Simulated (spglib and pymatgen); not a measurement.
**LiErSe₂ structure problem**

LiErSe₂: tetragonal, a = 5.6137 Å, b = 5.6137 Å, c = 11.4673 Å, α = 90.00°, β = 90.00°, γ = 90.00°.

Compute d for (1 1 -1) and (3 -1 0) and their interplanar angle.

d(1 1 -1) = 3.751 Å, d(3 -1 0) = 1.775 Å, angle between normals 65.0°; both lie in the zone [-1 -3 -4].

Compute d for (3 -2 2) and (3 -1 -1) and their interplanar angle.

d(3 -2 2) = 1.503 Å, d(3 -1 -1) = 1.754 Å, angle between normals 28.4°; both lie in the zone [493].

Compute d for (0 2 -1) and (-1 -2 3) and their interplanar angle.

d(0 2 -1) = 2.726 Å, d(-1 -2 3) = 2.098 Å, angle between normals 148.9°; both lie in the zone [412].

Structure: Materials Project mp-35205, relaxed with DFT. Worked out with spglib and pymatgen to 0.01 Å.
